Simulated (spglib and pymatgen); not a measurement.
```
Yb3NdS6
1.0
   11.18123     0.00000     0.00000
    0.00000     4.11865     0.00000
   -3.23146     0.00000    11.08327
Yb Nd S
6 2 12
Direct
  0.95000   0.25000   0.79480
  0.05000   0.75000   0.20520
  0.65640   0.25000   0.06190
  0.34360   0.75000   0.93810
  0.42960   0.25000   0.31340
  0.57040   0.75000   0.68660
  0.82100   0.25000   0.46180
  0.17900   0.75000   0.53820
  0.92400   0.25000   0.03480
  0.07600   0.75000   0.96520
  0.71100   0.25000   0.65660
  0.28900   0.75000   0.34340
  0.41910   0.25000   0.08630
  0.58090   0.75000   0.91370
  0.37120   0.25000   0.62030
  0.62880   0.75000   0.37970
  0.25630   0.25000   0.73730
  0.74370   0.75000   0.26270
  0.04140   0.25000   0.38240
  0.95860   0.75000   0.61760
```

**Question.** Compute the reciprocal basis b1, b2, b3 (a_i·b_j = 2π δ_ij).

**Answer.** rows in 1/Å:
```
0.5619  0.0000  0.1638
0.0000  1.5255  0.0000
0.0000  0.0000  0.5669
```

Zone volume 0.4860 Å⁻³.

**Question.** Reduce the Γ-centred 2×6×2 Monkhorst–Pack mesh by symmetry and time reversal: how many points are left?

**Answer.** 16 of 24.

The structure is the DFT-relaxed one (GGA, GGA+U or r2SCAN) of Materials Project entry mp-1190077. (spglib and pymatgen; tolerance 0.01 Å.)
